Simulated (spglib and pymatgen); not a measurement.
Ti$_{4}$NiBi$_{2}$ in I4/mcm

```cif
data_Bi8Ni4Ti16
_chemical_formula_sum 'Ti16 Ni4 Bi8'
_space_group_name_H-M_alt 'I4/mcm'
_space_group_IT_number 140
_space_group_name_Hall '-I 4 2c'
_cell_length_a 10.66036
_cell_length_b 10.66036
_cell_length_c 4.78205
_cell_angle_alpha 90.000
_cell_angle_beta 90.000
_cell_angle_gamma 90.000
loop_
_atom_site_label
_atom_site_type_symbol
_atom_site_symmetry_multiplicity
_atom_site_Wyckoff_symbol
_atom_site_fract_x
_atom_site_fract_y
_atom_site_fract_z
_atom_site_occupancy
Ti1 Ti 16 k 0.08034 0.19611 0.00000 1
Ni1 Ni 4 a 0.00000 0.00000 0.25000 1
Bi1 Bi 8 h 0.35795 0.14205 0.00000 1
```

How many optical modes are there at Γ, of which symmetry, and which show in IR and Raman spectra?

Point group 4/mmm, 14 atoms in the primitive cell, 42 modes. Γ = 3A1g + 4A2g + 3B1g + 3B2g + 4Eg + A1u + 3A2u + 2B1u + B2u + 7Eu. Acoustic: A2u + Eu. IR active: 2A2u + 6Eu. Raman active: 3A1g + 3B1g + 3B2g + 4Eg. Silent: 4A2g + A1u + 2B1u + B2u. (Labels as in phonopy's character tables, standard setting.)

Coordinates from mp-571457 of the Materials Project (computed, not measured). (spglib and pymatgen; tolerance 0.01 Å.)
